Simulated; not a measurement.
Trial structure: AlH3(NMe3), start shape: seesaw, trans H/N.

```xyz
17

Al    -0.0450    -0.0761    -1.8439
H     -0.8320     1.2870    -1.8439
H      1.5315    -0.0761    -1.8439
H     -0.0450    -0.0761    -3.4181
C     -0.7138    -1.2887     0.6400
N     -0.0450    -0.0761     0.2018
C     -0.7598     1.1006     0.6644
C      1.3328    -0.0549     0.6594
H     -0.7206    -1.3801     1.7318
H     -0.2036    -2.1480     0.2056
H     -1.7378    -1.2806     0.2685
H     -0.2397     1.9915     0.3144
H     -0.8367     1.1280     1.7566
H     -1.7586     1.0992     0.2282
H      1.4010    -0.0274     1.7524
H      1.8426    -0.9425     0.2856
H      1.8298     0.8207     0.2413
```
Charge 0, spin multiplicity 1.

Does this structure survive relaxation with B3LYP (VWN5)/def2-TZVP, restricted, and what comes out?

After 20 energy evaluations the energy has fallen by 53.9 kcal/mol and the intended bonds are there, in a shape that is four-coordinate with largest angles of 117° and 117°. The end point (C3v): minimum.

Final geometry:
Bonds (Å): Al1–H2 1.600, Al1–H3 1.600, Al1–H4 1.600, Al1–N6 2.082, C5–N6 1.480, C5–H9 1.095, C5–H10 1.089, C5–H11 1.089, N6–C7 1.480, N6–C8 1.480, C7–H12 1.089, C7–H13 1.095, C7–H14 1.089, C8–H15 1.095, C8–H16 1.089, C8–H17 1.089; angles (°): H2–Al1–H3 117.0, H2–Al1–H4 117.0, H2–Al1–N6 100.1, H3–Al1–H4 117.0, H3–Al1–N6 100.1, H4–Al1–N6 100.1, N6–C5–H9 110.6, N6–C5–H10 109.3, N6–C5–H11 109.3, H9–C5–H10 109.4, H9–C5–H11 109.4, H10–C5–H11 108.8, Al1–N6–C5 109.0, Al1–N6–C7 109.0, Al1–N6–C8 109.0, C5–N6–C7 109.9, C5–N6–C8 109.9, C7–N6–C8 109.9, N6–C7–H12 109.3, N6–C7–H13 110.6, N6–C7–H14 109.3, H12–C7–H13 109.4, H12–C7–H14 108.8, H13–C7–H14 109.4, N6–C8–H15 110.6, N6–C8–H16 109.3, N6–C8–H17 109.3, H15–C8–H16 109.4, H15–C8–H17 109.4, H16–C8–H17 108.8.

Bonds are judged by distance (1.2 times the sum of covalent radii, 1.32 for bridging hydrogen, 1.5 where pieces are held stiffly; atoms across a flat four-ring of two O, N, S or halogen bridges, and doubly bridged s-block atoms, are not joined).
